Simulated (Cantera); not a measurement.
**Si + Br2 + H2 (silicon etching in halogen gases)**

Input: 1 mol Si, 2.7 mol Br2, 6 mol H2, held at 1.60 Pa.

Method: chemical equilibrium by Gibbs-energy minimisation in Cantera with the NASA 1993 tables (ideal gas, pure condensed phases). Candidate condensed phases: Br2, Si; 19 gas species. The tables' values for SiBr, SiBr3 are old estimates; treat these amounts as uncertain. Kinetics and transport are ignored.

```
T (°C)   x H2  x HBr      x Br   x SiBr4   x SiBr2       x H      x Si
------  -----  -----  --------  --------  --------  --------  --------
475     0.688  0.182   4.56e-7     0.130   5.53e-6  5.97e-11    <1e-12
550     0.687  0.183   4.20e-6     0.129  0.000339   1.52e-9    <1e-12
625     0.673  0.198   2.92e-5     0.119   0.00803   2.24e-8    <1e-12
700     0.609  0.267  0.000198    0.0748    0.0451   2.11e-7    <1e-12
775     0.534  0.347   0.00106    0.0244    0.0898   1.41e-6  4.27e-11
850     0.503  0.377   0.00381   0.00440     0.109   7.55e-6   1.08e-9
925     0.499  0.376    0.0106  0.000716     0.113   3.36e-5   1.95e-8
1000    0.501  0.360    0.0250  0.000128     0.113  0.000126   2.66e-7
1075    0.507  0.330    0.0510   2.48e-5     0.112  0.000412   2.98e-6
1150    0.516  0.284    0.0896   4.89e-6     0.109   0.00119   2.97e-5
1225    0.525  0.228     0.137   9.44e-7     0.105   0.00311  0.000274
1300    0.530  0.173     0.186   1.77e-7    0.0977   0.00740   0.00228
1375    0.516  0.129     0.241   3.05e-8    0.0760    0.0160    0.0137
```
x: gas mole fraction; nothing condenses.

From 475 °C to 1375 °C nothing is condensed. The main Si-bearing gas is SiBr4 at 475 °C and SiBr2 at 1375 °C.
